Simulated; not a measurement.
# Photoemission of amorphous SiCO

Aim: make a small model of amorphous SiCO and see how disorder spreads its core levels and valence spectrum.

Method: DFT, LDA, plane-wave PAW, default files, scalar-relativistic.

### 1. Set-up

The cell holds 42 atoms: 14 Si, 14 O and 14 C. Its edges and angles: a = 8.400 Å, b = 8.400 Å, c = 8.400 Å, α = 90.0°, β = 90.0°, γ = 90.0°. How the cell was made: glass; density 2.2 g/cm³; hottest run set to 3500 K; random start, relaxed, three short dynamics runs, relaxed.

### 2. Relaxation

Random starting positions are first pushed apart, with loose settings.

Contents of input.yaml:

```yaml
crystal:
  lattice:
    - [8.400328157, 0.0, 0.0]
    - [0.0, 8.400328157, 0.0]
    - [0.0, 0.0, 8.400328157]
  atoms:
    - { symbol: Si, position: [0.5381643515, 0.3432708698, 0.3690672398] }
    - { symbol: Si, position: [0.3744967656, 0.9874449902, 0.6327562726] }
    - { symbol: Si, position: [0.6743239305, 0.3299634554, 0.6799176612] }
    - { symbol: Si, position: [0.1229723749, 0.051729232, 0.8501913468] }
    - { symbol: Si, position: [0.7852109593, 0.048083487, 0.2074392662] }
    - { symbol: Si, position: [0.1222823988, 0.1863363187, 0.4972679127] }
    - { symbol: Si, position: [0.7594665768, 0.5398572043, 0.1068800786] }
    - { symbol: Si, position: [0.8869644908, 0.4541357016, 0.5392471125] }
    - { symbol: Si, position: [0.3618555214, 0.3120410174, 0.8812891944] }
    - { symbol: Si, position: [0.692619621, 0.799769674, 0.9736249402] }
    - { symbol: Si, position: [0.6312633535, 0.6540000793, 0.5922215684] }
    - { symbol: Si, position: [0.9092304262, 0.7674444127, 0.5336816651] }
    - { symbol: Si, position: [0.3136245277, 0.7813993248, 0.8275204226] }
    - { symbol: Si, position: [0.993796309, 0.8349731186, 0.059263361] }
    - { symbol: O, position: [0.4916721618, 0.4759116102, 0.5308136136] }
    - { symbol: O, position: [0.2629831049, 0.9573361407, 0.2082181025] }
    - { symbol: O, position: [0.0847437252, 0.7322297513, 0.8164061459] }
    - { symbol: O, position: [0.1997285362, 0.9537573482, 0.3997326718] }
    - { symbol: O, position: [0.1858680967, 0.300574467, 0.1128111036] }
    - { symbol: O, position: [0.967175447, 0.1848705042, 0.9625745532] }
    - { symbol: O, position: [0.1180704, 0.5764275422, 0.1735773013] }
    - { symbol: O, position: [0.9959721602, 0.5497892801, 0.8717219346] }
    - { symbol: O, position: [0.7075035419, 0.4485620671, 0.2596123833] }
    - { symbol: O, position: [0.8721044824, 0.8852744206, 0.7840334477] }
    - { symbol: O, position: [0.5545382827, 0.0785618507, 0.590248294] }
    - { symbol: O, position: [0.9472550512, 0.3537920127, 0.6903758925] }
    - { symbol: O, position: [0.5584815295, 0.7641263582, 0.2278907228] }
    - { symbol: O, position: [0.0119718435, 0.3846971665, 0.2381909236] }
    - { symbol: C, position: [0.7722750396, 0.3447910684, 0.923225913] }
    - { symbol: C, position: [0.6971293876, 0.5375460266, 0.896593835] }
    - { symbol: C, position: [0.5224987582, 0.620571431, 0.8968786779] }
    - { symbol: C, position: [0.9388792828, 0.0614003061, 0.5267372809] }
    - { symbol: C, position: [0.6694432443, 0.8427601895, 0.157561258] }
    - { symbol: C, position: [0.1992011714, 0.3973853029, 0.3008830242] }
    - { symbol: C, position: [0.5036708424, 0.1174523088, 0.4481332934] }
    - { symbol: C, position: [0.2561274072, 0.6568970399, 0.0934878328] }
    - { symbol: C, position: [0.0875683671, 0.1637575019, 0.1653783401] }
    - { symbol: C, position: [0.418901576, 0.3307122547, 0.5471455337] }
    - { symbol: C, position: [0.1834717959, 0.7263611843, 0.4804130699] }
    - { symbol: C, position: [0.4068181151, 0.1719382064, 0.1149877032] }
    - { symbol: C, position: [0.1214584125, 0.6404453152, 0.3150130803] }
    - { symbol: C, position: [0.0615139868, 0.7635604687, 0.6743645363] }
kpoints:
  mp_grid: { grid: [1, 1, 1] }
scf:
  occupations: { method: fermi_dirac, width: 0.1 }
  n_extra_bands: 27
hamiltonian:
  xc: lda
  pseudopotentials: { kind: paw }
output:
  forces: true
basis:
  ecutwfc: 320
relax:
  f_tol: 0.2
  max_steps: 25
```

Run with:

```console
> dft run input.yaml --threads 8 --pin off --max-ram 40960MiB --backend cuda --events-out ev --progress --plain --runs-dir out
```

Numbers of over 12 decimals in the logs are rounded to 6 here.

The program printed:

```text
Warning: basis.ecutwfc = 320 eV is below the records' recommended 420 eV, and the density's cutoff is lower with it unless basis.ecutrho_ratio is high enough to keep the records' density cutoff: compare with a run at a higher cutoff
The last accepted step is kept in <dir> (removed where the run ends without a failure and the disk answers)
scf.n_extra_bands = 27 over 98 filled bands (N_el = 196.0): the run solves 125 bands
Engine: dft, aarch64-unknown-linux-gnu
Pseudopotentials: kind: paw
Pseudopotential: Si, paw, valence charge 4, recommended cutoff 420 eV (normal), Si.paw
Pseudopotential: O, paw, valence charge 6, recommended cutoff 420 eV (normal), O.paw
Pseudopotential: C, paw, valence charge 4, recommended cutoff 420 eV (normal), C.paw
Functional definition: SPW92
  exchange = slater_x
  correlation = pw_c
[...]
Crystal: 42 atoms, lattice volume = 592.773 Å³
Basis set: ecut = 320 eV, 7809 PW (Γ)
Bands: 125, of which v1, the nominal top of the filled ones, is band 98 counted from 1 (97 counted from 0)
Symmetry: 1 space group operations
Space group: P1 (ITA 1), of the structure as read, at distance tolerance 8.4e-5 Å
k-points: 1
Non-local potential: Si, projectors of the file, l = 0: 2, l = 1: 2, l = 2: 2
Non-local potential: O, projectors of the file, l = 0: 2, l = 1: 2, l = 2: 1
Non-local potential: C, projectors of the file, l = 0: 2, l = 1: 2, l = 2: 1
PAW form: soft (Blöchl's): semilocal exchange-correlation on the pseudo side does not see the compensation charge
PAW frozen core: Si, regenerated for the run's functional, and the local potential with it (the file was generated under x = pbe(κ = 0.804, μ = 0.219515), c = pbe(β = 0.066725))
PAW frozen core: O, regenerated for the run's functional, and the local potential with it (the file was generated under x = pbe(κ = 0.804, μ = 0.219515), c = pbe(β = 0.066725))
PAW frozen core: C, regenerated for the run's functional, and the local potential with it (the file was generated under x = pbe(κ = 0.804, μ = 0.219515), c = pbe(β = 0.066725))
PAW one-centre angular grid: Si, 110 points (default); XC on 64 Gauss nodes
PAW one-centre angular grid: O, 110 points (default); XC on 64 Gauss nodes
PAW one-centre angular grid: C, 110 points (default); XC on 64 Gauss nodes
Initial density: superposition of atomic densities (neutral atoms: chi_scale 0, normalization atom), corrected by the library's trained network
Initial wavefunctions: pseudopotential atomic-orbital guess
[...]
Functional: x = slater, c = lda
SCF iter   1: F=—  HF=-19596.727423 eV  |F-HF|=—  |Δ(HF+E_count)|=         —  Δρ=2.21e-2  dr2=2.66e0  ethr=1.77e-3  ⟨swp⟩=7.0  Hψ=553  notcnv=0
[...]
relax step   1: F+E_penalty+E_count = -19596.23820909 eV  Δ(F+E_penalty+E_count) = +0.000e0 eV  max|allowed force component| = 1.078e1 eV/Å  Δτ_max = 0.0000 Å  (6 SCF iters, dr2 threshold 1.00e-4 eV, accepted)
[...]
relax step   2: F+E_penalty+E_count = -19608.13085340 eV  Δ(F+E_penalty+E_count) = -1.189e1 eV  max|allowed force component| = 7.001e0 eV/Å  Δτ_max = 0.1948 Å  (7 SCF iters, dr2 threshold 1.00e-4 eV, accepted)
[...]
relax step   8: F+E_penalty+E_count = -19644.41655575 eV  Δ(F+E_penalty+E_count) = -3.223e0 eV  max|allowed force component| = 2.733e0 eV/Å  Δτ_max = 0.1950 Å  (7 SCF iters, dr2 threshold 1.00e-4 eV, accepted)
[...]
relax step  18: F+E_penalty+E_count = -19663.14286382 eV  Δ(F+E_penalty+E_count) = -1.745e0 eV  max|allowed force component| = 2.226e0 eV/Å  Δτ_max = 0.1945 Å  (7 SCF iters, dr2 threshold 1.00e-4 eV, accepted)
[...]
relax step  25: F+E_penalty+E_count = -19669.59440854 eV  Δ(F+E_penalty+E_count) = -3.551e-1 eV  max|allowed force component| = 8.433e-1 eV/Å  Δτ_max = 0.1949 Å  (11 SCF iters, accepted)
Step failed. What follows is not a result of the run: it is the report of the last solve that finished, which converged after 11 SCF iterations.
Free energy (F): -19669.594409 eV
Harris-Foulkes:  -19669.594409 eV  (|F-HF|=9.87e-9)
Internal energy: -19669.571982 eV  (E = F + TS)
E sigma→0 (E₀):  -19669.583196 eV
Entropy (-TS):   -0.022426 eV (-0.534 meV/atom)
Fermi energy:    5.255805 eV
--- Per-component energies (eV) ---
  E_band       = -794.349193
  E_kinetic    = 4324.372211
  E_local      = -12145.342711  (includes V_loc(G=0)·N_el)
  E_nonlocal   = 1431.926417
  E_hartree    = 4518.577570
  E_xc         = -2444.094079
  E_vxc        = -2788.056768  (∫ρ·V_xc dr)
  E_paw        = -10143.808463  (= ΣΔE_a)
  E_vpaw       = -654.498527  (= ΣTr[D̂ρ^β])
  E_aug_tail   = 0.093864  (compensation charges beyond the density's cutoff)
  E_ewald      = -5214.713977
  E_core_change = 3.417186  (= ΣΔE_core)
  E_smearing   = -0.022426  (= −TS)
  E_closure    = -0.000000  (closes the sum)
  Σ components = -19669.594409   (vs F -19669.594409, Δ=0.00e0)
--- Forces (eV/Å), atoms counted from 1 ---
  atom   1  Si     0.14616100     0.05794570     0.03636374
  atom   2  Si    -0.26601761     0.28076080     0.18592902
  atom   3  Si     0.18188688     0.04499112     0.13103897
  atom   4  Si    -0.08562114     0.08572301     0.03615385
  atom   5  Si     0.08136377     0.06586354     0.13893252
  atom   6  Si     0.05650174    -0.10365292    -0.01518788
  atom   7  Si    -0.08647539     0.09025122    -0.10809467
  atom   8  Si     0.04941816     0.05323005     0.22848675
[...]
atom  39  C     -0.10047344    -0.26261579    -0.52260128
  atom  40  C     -0.58498894     0.01474789     0.04396602
  atom  41  C      0.61145290     0.77329950     0.12234579
  atom  42  C     -0.50273958    -0.10167378     0.31608463
  max |Σ_I F_I| component: 4.00e-4 eV/Å
End of that report.
this run last wrote the structure of step 25 to <dir>
Error: geometry relaxation did not converge after 25 steps: max|allowed force component| = 8.43e-1 eV/Å (threshold 2.0e-1). Raise `relax.max_steps` over both its present limit and 25, loosen `relax.f_tol`, or start from a geometry closer to equilibrium. Where this run's directory can be resumed (`checkpoint.write`), a resume goes on for up to `relax.max_steps` more
```

Elapsed: 9.3 s, on 1 × NVIDIA GB200 with 8 threads of Arm Neoverse V2, shared host; peak memory 1 GiB.

The run stopped before the relaxation met all its tests.

The program's message: “Error: geometry relaxation did not converge after 25 steps: max|allowed force component| = 8.43e-1 eV/Å (threshold 2.0e-1). Raise `relax.max_steps` over both its present limit and 25, loosen `relax.f_ …”

(Part 1 of 7 ends here.)

[Logs are printed without paths, hosts, clocks, repeated set-up lines and the standing remarks that a program may print on its own settings, such as how far it seeks lower states.]

[Hosts, paths, dates, database ids (printed as entryN), source tags and the programs' standing remarks are cut or masked in the printed files.]

[Maps of the electrostatic potential energy from the program leave out the sawtooth potential of an applied field or a dipole correction, so their vacuum need not be flat; work functions include it.]
